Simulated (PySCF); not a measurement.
Gas-phase reaction: 2 (CH3)3Si → 2 CH3SiH + C4H10 (isobutane)

Energies from PySCF (xtb for GFN2), thermal terms from the rigid-rotor harmonic-oscillator model, ideal gas at 1 bar. † marks an energy on the PBE0/def2-TZVP geometry and frequencies; other levels use their own. MP2 and CCSD(T) freeze the core. 6-31G* has spherical d functions here. Open shells (unrestricted): (CH3)3Si (multiplicity 2); the rest are closed-shell singlets. GFN2 has no spin-polarisation term. B3LYP is the form with VWN-RPA correlation. (CH3)3Si, CH3SiH: computed as isolated molecules; such fragments, hydroxides, amides, oligomers or adducts are transient or little studied in the gas. MP2 isn't extrapolated to the basis-set limit; its ΔH°(298 K) is 220.6 kJ in def2-SVP and 259.1 kJ in def2-TZVPP. CCSD(T) isn't extrapolated to the basis-set limit. The harmonic model lacks anharmonicity and excited electronic states, which grow with temperature; levels with a mode under 35 cm⁻¹ are left out. Internal rotation in (CH3)3Si, CH3SiH, C4H10 (isobutane) is treated as a harmonic vibration of one conformer, which makes the entropy rough.

| level | ΔE electronic, kJ | ΔH°(298 K), kJ | ΔS°(298 K), J/K | ΔG°(1800 K), kJ |
|---|---|---|---|---|
| B3LYP/6-31G* | 208 | 196 | 134 | -13 |
| BLYP/def2-TZVP† | 219 | 208 | 140 | -12 |
| CCSD(T)/def2-SVP† | 188 | 177 | 140 | -43 |
| GFN2-xTB | -31 | -46 | 120 | -233 |
| HF/6-31G* | 247 | 236 | 137 | 23 |
| HF/def2-TZVP† | 279 | 267 | 140 | 48 |
| MP2/def2-TZVPP† | 270 | 259 | 140 | 40 |
| ωB97X-V/def2-TZVP† | 251 | 240 | 140 | 20 |
ΔH° is lowest at GFN2-xTB and highest at HF/def2-TZVP†. No reference value is set beside these.
